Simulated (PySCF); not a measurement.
Gas-phase reaction: GaHCl2 → GaH + 2 Cl

Energies from PySCF (xtb for GFN2), thermal terms from the rigid-rotor harmonic-oscillator model, ideal gas at 1 bar. † marks an energy on the PBE0/def2-TZVP geometry and frequencies; other levels use their own. MP2 and CCSD(T) freeze the core. Open shells (unrestricted): Cl (multiplicity 2); the rest are closed-shell singlets. GFN2 has no spin-polarisation term. Spin-orbit splitting is ignored; it lowers the true energy and changes the entropy of Cl. Ga: all electrons, no relativistic terms. GaHCl2, GaH: computed as isolated molecules; such fragments, hydroxides, amides, oligomers or adducts are transient or little studied in the gas. MP2 isn't extrapolated to the basis-set limit. CCSD(T) isn't extrapolated to the basis-set limit.

GFN2-xTB gives ΔH°(298 K) = 733 kJ.

Question: What do PBE/def2-TZVP†, CCSD(T)/def2-TZVPP†, MP2/def2-TZVPP† give?

Answer: PBE/def2-TZVP†: 728 kJ; CCSD(T)/def2-TZVPP†: 715 kJ; MP2/def2-TZVPP†: 765 kJ. For scale, ΔH°(298 K) is 733 kJ at this level, 728 kJ at ωB97M-V/def2-TZVP†, and runs from 548 to 840 kJ over the 20 levels computed († marks an energy on the PBE0/def2-TZVP geometry).
